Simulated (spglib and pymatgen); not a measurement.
An unreduced description of a crystal follows.

```yaml
crystal:
  lattice:
    - [0.00000, 0.00000, -4.98667]
    - [4.21404, 0.00000, 0.00000]
    - [-2.10702, -3.64947, 4.98667]
  atoms:
    - { symbol: Ga, position: [0.76316, 0.28854, 0.97592] }
    - { symbol: Ge, position: [0.21295, 0.95521, 0.30925] }
    - { symbol: H, position: [0.41517, 0.28854, 0.97592] }
    - { symbol: Sr, position: [0.98619, 0.62188, 0.64258] }
```

Problem. Find the space group, the conventional cell and the occupied Wyckoff positions.

Solution. Trigonal, point group 3m, Pearson symbol hP4; the primitive cell holds 4 atoms. Sites, in one of the equivalent choices of origin:

Space group P3m1 (No. 156); a = b = 4.2140 Å, c = 4.9867 Å, α = β = 90.00°, γ = 120.00°

```tsv
atom	site	symmetry	x	y	z
Sr	1b	3m.	0.3333	0.6667	0.0012
Ga	1c	3m.	0.6667	0.3333	0.5576
Ge	1a	3m.	0.0000	0.0000	0.4411
H	1c	3m.	0.6667	0.3333	0.9056
```

Coordinates from mp-978847 of the Materials Project (computed, not measured). By spglib and pymatgen, symprec 0.01 Å.
